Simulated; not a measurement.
The lowest singlet and triplet of C2H4 (SMILES [CH]C); geometries from B3LYP-D3(BJ)/def2-TZVP, each state relaxed from the structure named, with no frequency check.
Singlet (charge 0, multiplicity 1):
```tsv
atom	x (Å)	y (Å)	z (Å)
C	0.7592	-0.4155	0.0414
C	-0.5569	0.1806	-0.0839
H	1.4807	0.4228	0.1017
H	-0.6487	0.2931	1.0300
H	-1.3622	-0.4943	-0.3768
H	-0.6836	1.1877	-0.4998
```
Triplet (charge 0, multiplicity 3):
```
atom    x (Å)    y (Å)    z (Å)
----  -------  -------  -------
C      0.7933  -0.2888  -0.1091
C     -0.5941   0.1385   0.0437
H      1.7528   0.1411   0.1400
H     -0.8648   0.2982   1.0975
H     -1.2831  -0.6138  -0.3522
H     -0.8003   1.0760  -0.4929
```

A positive gap puts the triplet lower; no zero-point energy. R- takes a restricted singlet. U- takes an unrestricted singlet (broken symmetry where lower, unprojected). The triplet is unrestricted in single-reference levels. Active spaces average the two states.

Cores are frozen in the correlated methods.

Codes used: the program with Gaussian orbitals. Values without a source in brackets are computed.

```csv
level,"gap E(singlet) − E(triplet), adiabatic (kcal/mol)"
U-SVWN5/def2-TZVPP (spin-contaminated),3.68
R-PBE0/def2-TZVPP,9.55
R-SCS-MP2/cc-pVDZ,6.55
U-SCS-MP2/cc-pVDZ (spin-contaminated),8.61
U-CCSD/cc-pVDZ (spin-contaminated),8.15
R-CCSD(T)/cc-pVQZ,3.54
U-CCSD(T)/cc-pVQZ (spin-contaminated),4.27
"SA-CASSCF(2,2)/cc-pVTZ",11.76
"FIC-MRCISD+Q on SA-CASSCF(2,2)/cc-pVTZ",?
```

Q: Complete the blanks.

A: 
- FIC-MRCISD+Q on SA-CASSCF(2,2)/cc-pVTZ, gap E(singlet) − E(triplet), adiabatic (kcal/mol): 4.70

Doubts at one or more of the structures used: a restricted determinant that unrestricted orbitals would lower (R-PBE0/def2-TZVPP, R-SCS-MP2/cc-pVDZ, R-CCSD(T)/cc-pVQZ); T1 above 0.05 (U-CCSD/cc-pVDZ (spin-contaminated), U-CCSD(T)/cc-pVQZ (spin-contaminated)).
